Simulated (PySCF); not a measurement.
Gas-phase reaction: 2 In(CH3)3 + 2 C3H4 (allene) = 2 InH + 3 C4H8 (cyclic)

Method: PySCF energies plus ideal-gas RRHO corrections (1 bar). † marks an energy on the PBE0/def2-TZVP geometry and frequencies; other levels use their own. MP2 and CCSD(T) freeze the core. All species are closed-shell singlets. In: scalar-relativistic def2 core potential, no spin-orbit coupling. Methyl groups turn as free rotors in In(CH3)3. InH: computed as isolated molecules; such fragments, hydroxides, amides, oligomers or adducts are transient or little studied in the gas. MP2 isn't extrapolated to the basis-set limit; its ΔH°(298 K) is -130.1 kJ in def2-SVP and -40.2 kJ in def2-TZVPP. CCSD(T) isn't extrapolated to the basis-set limit. The harmonic model lacks anharmonicity and excited electronic states, which grow with temperature; levels with a mode under 35 cm⁻¹ are left out. Soft modes under 120 cm⁻¹ make the harmonic entropy rough for In(CH3)3.

ΔH° and ΔS° at 298 K: BLYP/def2-TZVP† 8 kJ, -23 J/K; CCSD(T)/def2-SVP† -143 kJ, -23 J/K; MP2/def2-SVP† -130 kJ, -23 J/K; MP2/def2-TZVPP† -40 kJ, -23 J/K; PBE0/def2-TZVP -91 kJ, -23 J/K; ωB97X-V/def2-TZVP† -80 kJ, -23 J/K.

With the heat capacities included, give log10 K (1 bar) at 500, 800, 1200, 2000, 2500 K from BLYP/def2-TZVP†, CCSD(T)/def2-SVP†, MP2/def2-SVP†, MP2/def2-TZVPP†, PBE0/def2-TZVP, ωB97X-V/def2-TZVP†.


| T (K) | BLYP/def2-TZVP† | CCSD(T)/def2-SVP† | MP2/def2-SVP† | MP2/def2-TZVPP† | PBE0/def2-TZVP | ωB97X-V/def2-TZVP† |
|---|---|---|---|---|---|---|
| 500 | -2.4 | 13.3 | 12.0 | 2.6 | 7.9 | 6.8 |
| 800 | -2.7 | 7.1 | 6.3 | 0.4 | 3.7 | 3.0 |
| 1200 | -2.9 | 3.6 | 3.0 | -0.9 | 1.4 | 0.9 |
| 2000 | -3.0 | 0.9 | 0.6 | -1.8 | -0.5 | -0.7 |
| 2500 | -3.0 | 0.1 | -0.1 | -2.0 | -0.9 | -1.2 |
